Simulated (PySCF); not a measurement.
Gas-phase reaction: 4 SnHCl3 → 3 SnCl2 + SnH4 + 6 Cl

Computed with PySCF and rigid-rotor harmonic-oscillator thermochemistry at 1 bar. † marks an energy on the PBE0/def2-TZVP geometry and frequencies; other levels use their own. MP2 freezes the core. Open shells (unrestricted): Cl (multiplicity 2); the rest are closed-shell singlets. Spin-orbit splitting is ignored; it lowers the true energy and changes the entropy of Cl. B3LYP is the form with VWN-RPA correlation. Sn: scalar-relativistic def2 core potential, no spin-orbit coupling. SnHCl3: computed as isolated molecules; such fragments, hydroxides, amides, oligomers or adducts are transient or little studied in the gas. MP2 isn't extrapolated to the basis-set limit.

| level | ΔH°(298 K), kJ |
|---|---|
| B3LYP/def2-TZVP† | 1451 |
| BLYP/def2-TZVP† | (withheld) |
| MP2/def2-SVP† | 1586 |
| PBE0/def2-TZVP | 1605 |
| r2SCAN/def2-TZVP† | (withheld) |

Complete the blanks.


- BLYP/def2-TZVP†, ΔH°(298 K), kJ: 1392
- r2SCAN/def2-TZVP†, ΔH°(298 K), kJ: 1641
